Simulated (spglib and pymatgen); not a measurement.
Space group Fm-3m (No. 225); a = b = c = 11.642 Å, α = β = γ = 90.00°

```csv
atom,site,symmetry,x,y,z
K,8c,-43m,0.2500,0.2500,0.2500
Sc,4a,m-3m,0.0000,0.0000,0.0000
Tl,4b,m-3m,0.5000,0.5000,0.5000
Br,24e,4m.m,0.0000,0.0000,0.2284
```

Problem. Decompose the zone-centre vibrations into irreducible representations and say which are IR or Raman active.

Solution. Point group m-3m, 10 atoms in the primitive cell, 30 modes. Γ = A1g + Eg + T1g + 2T2g + 5T1u + T2u. Acoustic: T1u. IR active: 4T1u. Raman active: A1g + Eg + 2T2g. Silent: T1g + T2u. (Labels as in phonopy's character tables, standard setting.)

Coordinates from mp-1111193 of the Materials Project (computed, not measured). Analysis: spglib and pymatgen, 0.01 Å.
